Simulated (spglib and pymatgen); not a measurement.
# Li6RuN4 in P4₂/nmc

Space group P4₂/nmc, origin choice 1 (No. 137); a = b = 6.6739 Å, c = 4.9297 Å, α = β = γ = 90.00°

```json
[
 {"atom": "Li", "site": "4d", "symmetry": "2mm.", "x": "0.0000", "y": "0.5000", "z": "0.0972"},
 {"atom": "Li", "site": "8f", "symmetry": "..2", "x": "0.2861", "y": "0.2861", "z": "0.0000"},
 {"atom": "Ru", "site": "2a", "symmetry": "-4m2", "x": "0.0000", "y": "0.0000", "z": "0.0000"},
 {"atom": "N", "site": "8g", "symmetry": ".m.", "x": "0.2455", "y": "0.0000", "z": "0.1912"}
]
```

All Ru atoms are moved by 0.15 Å along [100], the rest is kept.

Task: Give the symmetry of the changed crystal and its independent sites.

Result: Orthorhombic, point group mm2 (order 4, from 16), Pearson symbol oP22. Geometry alone; nothing is said of energy. Sites in one of the equivalent settings:

Space group Pmn2₁ (No. 31); a = 6.6739 Å, b = 4.9297 Å, c = 6.6739 Å, α = 90.00°, β = 90.00°, γ = 90.00°

```csv
atom,site,symmetry,x,y,z
Li,2a,m..,0.5000,0.3472,0.0000
Li,2a,m..,0.0000,0.1528,0.5000
Li,4b,1,0.2139,0.2500,0.2139
Li,4b,1,0.2861,0.7500,0.2861
Ru,2a,m..,0.0000,0.7500,0.0225
N,2a,m..,0.5000,0.0588,0.2545
N,4b,1,0.2455,0.5588,0.0000
N,2a,m..,0.0000,0.9412,0.2455
```

The structure is the DFT-relaxed one (GGA, GGA+U or r2SCAN) of Materials Project entry mp-1030649. (spglib and pymatgen; tolerance 0.01 Å.)
